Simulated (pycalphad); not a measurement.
An equivalent pycalphad script:

```python
from pycalphad import Database, equilibrium, calculate, variables as v
import numpy as np
db = Database('COST507.tdb')
comps = ['CU', 'Y', 'VA']
phases = ['BCC_A2', 'CU2Y_H', 'CU2Y_R', 'CU4Y', 'CU6Y', 'CU7Y2', 'CUY', 'FCC_A1', 'HCP_A3', 'LIQUID']
eq = equilibrium(db, comps, phases, {v.X('Y'): 0.084, v.T: np.arange(2000, 499, -75), v.P: 101325, v.N: 1}, output=['HM', 'SM'])
```

Computed with pycalphad from the COST 507 light-alloy database (1999), at 1 atm. The database dates from 1999; later assessments differ in places, in temperatures and in the compounds included. Phase fractions are per mole of atoms. Diffusion is slow at the low end, where real alloys seldom reach equilibrium.

Results at three of the temperatures:

```
T = 1850.00 K, P = 101325 Pa, N = 1 mol of atoms
G = -126473 J/mol, H = 50145 J/mol, S = 95.47 J/(mol K)  (SER reference)
chemical potentials (J/mol): Cu -117138, Y -228271
phase             fraction      x(Cu)       x(Y)
LIQUID              1.0000     0.9160     0.0840
```

```
T = 1475.00 K, P = 101325 Pa, N = 1 mol of atoms
G = -91994 J/mol, H = 38016 J/mol, S = 88.14 J/(mol K)  (SER reference)
chemical potentials (J/mol): Cu -83130, Y -188657
phase             fraction      x(Cu)       x(Y)
LIQUID              1.0000     0.9160     0.0840
```

```
T = 1400.00 K, P = 101325 Pa, N = 1 mol of atoms
G = -85446 J/mol, H = 35596 J/mol, S = 86.46 J/(mol K)  (SER reference)
chemical potentials (J/mol): Cu -76666, Y -181192
phase             fraction      x(Cu)       x(Y)
LIQUID              1.0000     0.9160     0.0840
```

Changes of the phase set, refined by bisection:

```tsv
T (K)	phases above	phases below
1184.0	liquid	fcc + liquid
1152.8	fcc + liquid	CU6Y + fcc
```

Database names, with the compositions (at.%) that they take in these runs: CU6Y: Cu 85-87 Y 13-15.
